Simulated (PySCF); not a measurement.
Gas-phase reaction: 3 TiCl2(OH)2 + 3 Cl2 → 3 TiCl4.H2O + O3

Method: PySCF energies plus ideal-gas RRHO corrections (1 bar). † marks an energy on the PBE0/def2-TZVP geometry and frequencies; other levels use their own. MP2 freezes the core. 6-31G* has spherical d functions here. All species are closed-shell singlets. B3LYP is the form with VWN-RPA correlation. Adducts (TiCl4.H2O) have no counterpoise correction, and HF, PBE, BLYP, B3LYP and PBE0 lack dispersion. TiCl2(OH)2, TiCl4.H2O: computed as isolated molecules; such fragments, hydroxides, amides, oligomers or adducts are transient or little studied in the gas. MP2 isn't extrapolated to the basis-set limit; its ΔH°(298 K) is 3.5 kJ in def2-SVP and 61.5 kJ in def2-TZVPP. The harmonic model lacks anharmonicity and excited electronic states, which grow with temperature; levels with a mode under 35 cm⁻¹ are left out. Strong static correlation: O3. Soft modes under 120 cm⁻¹ make the harmonic entropy rough for TiCl2(OH)2, TiCl4.H2O.

```csv
level,"ΔE electronic, kJ","ΔH°(298 K), kJ","ΔS°(298 K), J/K","ΔG°(1600 K), kJ"
B3LYP/6-31G*,138,166,-284,616
M06-2X/def2-TZVP†,185,211,-297,682
MP2/def2-SVP†,-23,4,-297,475
PBE/def2-SVP,4,28,-306,513
PBE/def2-TZVP†,99,125,-297,597
PBE0/def2-QZVP†,160,187,-297,658
PBE0/def2-SVP†,60,87,-297,558
r2SCAN/def2-TZVP†,77,104,-297,575
ωB97M-V/def2-TZVP†,169,196,-297,667
```
ΔH° is lowest at MP2/def2-SVP† and highest at M06-2X/def2-TZVP†. No reference value is set beside these.
